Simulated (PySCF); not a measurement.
Gas-phase reaction: GaH + C4H8 (cyclic) → GaH(CH3)2 + C2H2 (acetylene)

Computed with PySCF and rigid-rotor harmonic-oscillator thermochemistry at 1 bar. † marks an energy on the PBE0/def2-TZVP geometry and frequencies; other levels use their own. MP2 freezes the core. All species are closed-shell singlets. Ga: all electrons, no relativistic terms. GaH, GaH(CH3)2: computed as isolated molecules; such fragments, hydroxides, amides, oligomers or adducts are transient or little studied in the gas. MP2 isn't extrapolated to the basis-set limit.

```tsv
level	ΔH°(298 K), kJ
HF/def2-TZVP†	30
M06-2X/def2-TZVP†	___
MP2/def2-SVP†	___
PBE/def2-SVP	78
ωB97M-V/def2-TZVP†	39
```

### Question
Fill in the missing entries.

### Answer

- M06-2X/def2-TZVP†, ΔH°(298 K), kJ: 27
- MP2/def2-SVP†, ΔH°(298 K), kJ: 32
